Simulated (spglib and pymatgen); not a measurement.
The cell below is in an arbitrary setting: basis, origin, orientation and order of atoms are not standard.

```yaml
crystal:
  lattice:
    - [-1.57358, -3.70492, 4.13477]
    - [5.85953, -0.23830, 10.06983]
    - [-10.74133, 0.57591, 4.48157]
  atoms:
    - { symbol: Ge, position: [0.84935, 0.04209, 0.78702] }
    - { symbol: Ge, position: [0.35895, 0.70876, 0.12035] }
    - { symbol: Ge, position: [0.70195, 0.37542, 0.45369] }
    - { symbol: S, position: [0.30535, 0.28426, 0.19565] }
    - { symbol: S, position: [0.51015, 0.48016, 0.03955] }
    - { symbol: S, position: [0.88145, 0.12096, 0.29165] }
    - { symbol: S, position: [0.62605, 0.96156, 0.93555] }
    - { symbol: S, position: [0.38445, 0.27116, 0.86755] }
    - { symbol: S, position: [0.03185, 0.20856, 0.54485] }
    - { symbol: S, position: [0.73555, 0.70876, 0.12035] }
    - { symbol: S, position: [0.39535, 0.53746, 0.36125] }
    - { symbol: S, position: [0.82435, 0.85656, 0.34895] }
    - { symbol: S, position: [0.07165, 0.89356, 0.55795] }
    - { symbol: S, position: [0.53125, 0.63346, 0.62055] }
    - { symbol: S, position: [0.11805, 0.46786, 0.70815] }
    - { symbol: S, position: [0.26775, 0.78956, 0.97255] }
    - { symbol: S, position: [0.22685, 0.04209, 0.78702] }
    - { symbol: Sm, position: [0.45905, 0.50166, 0.81105] }
    - { symbol: Sm, position: [0.53775, 0.14346, 0.58105] }
    - { symbol: Sm, position: [0.53115, 0.01806, 0.22255] }
    - { symbol: Sm, position: [0.91985, 0.24806, 0.09435] }
    - { symbol: Sm, position: [0.84185, 0.73476, 0.68565] }
    - { symbol: Sm, position: [0.83775, 0.60656, 0.32745] }
```

Problem. What is the symmetry of this crystal? Give space group, standard cell and sites.

Solution. Trigonal, point group 3, Pearson symbol hP23; the primitive cell holds 23 atoms. Sites, in one of the equivalent choices of origin:

Space group P3 (No. 143); a = b = 10.1239 Å, c = 5.7705 Å, α = β = 90.00°, γ = 120.00°

```
atom  site  symmetry       x       y       z
----  ----  --------  ------  ------  ------
Sm      3d         1  0.3093  0.1022  0.7561
Sm      3d         1  0.0260  0.5653  0.2466
Ge      1a       3..  0.0000  0.0000  0.1724
Ge      1b       3..  0.3333  0.6667  0.6628
Ge      1c       3..  0.6667  0.3333  0.5154
S       3d         1  0.1478  0.2286  0.0142
S       3d         1  0.1848  0.4376  0.5075
S       1a       3..  0.0000  0.0000  0.5490
S       1b       3..  0.3333  0.6667  0.0403
S       3d         1  0.4122  0.1713  0.2784
S       3d         1  0.5755  0.0753  0.7696
```

Structure: Materials Project mp-1219159, relaxed with DFT. Analysis: spglib and pymatgen, 0.01 Å.
